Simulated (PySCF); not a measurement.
Gas-phase reaction: 2 C2H3Cl → 2 HCl + CH4 + 3 C

Energies from PySCF, thermal terms from the rigid-rotor harmonic-oscillator model, ideal gas at 1 bar. † marks an energy on the PBE0/def2-TZVP geometry and frequencies. CCSD(T) freezes the core. Open shells (unrestricted): C (multiplicity 3); the rest are closed-shell singlets. Spin-orbit splitting is ignored; it lowers the true energy and changes the entropy of C. CCSD(T) isn't extrapolated to the basis-set limit.

| level | ΔH°(298 K), kJ |
|---|---|
| BLYP/def2-TZVP† | 1845 |
| CCSD(T)/def2-SVP† | ___ |
| M06-2X/def2-TZVP† | 1869 |
| PBE0/def2-QZVP† | 1901 |
| PBE0/def2-SVP† | ___ |
| r2SCAN/def2-TZVP† | ___ |

**Question.** Some entries are withheld; supply them.

**Answer.** 
- CCSD(T)/def2-SVP†, ΔH°(298 K), kJ: 1760
- PBE0/def2-SVP†, ΔH°(298 K), kJ: 1935
- r2SCAN/def2-TZVP†, ΔH°(298 K), kJ: 1876
